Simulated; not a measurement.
CH₆AsBO (SMILES CB(O)[AsH2]), singlet, at a GFN2-xTB geometry, atoms displaced at random by about 0.08 Å a coordinate; R2SCAN/STO-3G, gradient.

The input:
Input for the program:
```yaml
crystal:
  periodic: [false, false, false]
  atoms:
    - {symbol: B, position_ang: [0.72824996, 0.84031861, 0.05136093]}
    - {symbol: As, position_ang: [-0.88345556, -0.77617042, 0.09080877]}
    - {symbol: H, position_ang: [-0.60270446, -1.17715932, -1.30250588]}
    - {symbol: H, position_ang: [-1.74749553, -0.01717800, -0.07863162]}
    - {symbol: C, position_ang: [0.47430760, 2.00620629, -0.91261849]}
    - {symbol: H, position_ang: [1.24606285, 1.92437899, -1.64724800]}
    - {symbol: H, position_ang: [0.40425683, 3.00635402, -0.39360959]}
    - {symbol: H, position_ang: [-0.57744618, 1.96146749, -1.57051392]}
    - {symbol: O, position_ang: [1.78091126, 0.87768417, 0.71732509]}
    - {symbol: H, position_ang: [2.14022009, -0.04675877, 1.37103927]}
basis:
  gaussian:
    orbitals: STO-3G
hamiltonian:
  xc: r2scan
output: {forces: true}
```

Q: Predict the main parts of the log of this run.

A: 
```
Functional definition: r2SCAN
473 factors; integrals over basis functions are off by at most 8.9e-5 eV
mean field evaluation 1: about -63960.1624 eV, gradient 9.9e0 eV
mean field evaluation 2: about -63960.1685 eV, gradient 1.1e1 eV
mean field evaluation 4: about -63960.5295 eV, gradient 9.0e-1 eV
mean field evaluation 8: about -63960.4175 eV, gradient 1.6e-2 eV
mean field -63960.41745902 eV, -2350.5019876911 hartree, gradient 1.6e-5 eV, S^2 0.000000; 0 other end points of the search recorded, 0 dependent functions left out
the calculation of the forces begins
reference -63960.41746531 eV, -2350.5019879222 hartree; 29, 29 occupied and 10, 10 virtual orbitals, 473 factors
Total energy: -63960.41746531 eV, -2350.5019879222 hartree
Atom 0 at     0.728250     0.840319     0.051361 Å, force    -7.778239    -3.484077    -2.302805 eV/Å
Atom 1 at    -0.883456    -0.776170     0.090809 Å, force    10.585133    -6.094209     2.264800 eV/Å
Atom 2 at    -0.602704    -1.177159    -1.302506 Å, force    -0.368372     0.393319     0.127935 eV/Å
Atom 3 at    -1.747496    -0.017178    -0.078632 Å, force    -8.156718     7.277096    -2.231872 eV/Å
Atom 4 at     0.474308     2.006206    -0.912618 Å, force    -5.115296     1.782432    -1.846048 eV/Å
Atom 5 at     1.246063     1.924379    -1.647248 Å, force     1.192102     0.878181    -0.998928 eV/Å
Atom 6 at     0.404257     3.006354    -0.393610 Å, force     0.755467    -0.811916    -0.750812 eV/Å
Atom 7 at    -0.577446     1.961467    -1.570514 Å, force     3.332158    -0.212911     2.318868 eV/Å
Atom 8 at     1.780911     0.877684     0.717325 Å, force     7.689940    -3.618273     6.276175 eV/Å
Atom 9 at     2.140220    -0.046759     1.371039 Å, force    -2.136175     3.890360    -2.857314 eV/Å
Dipole moment:     0.356178     0.115594     0.024352 e Å
```
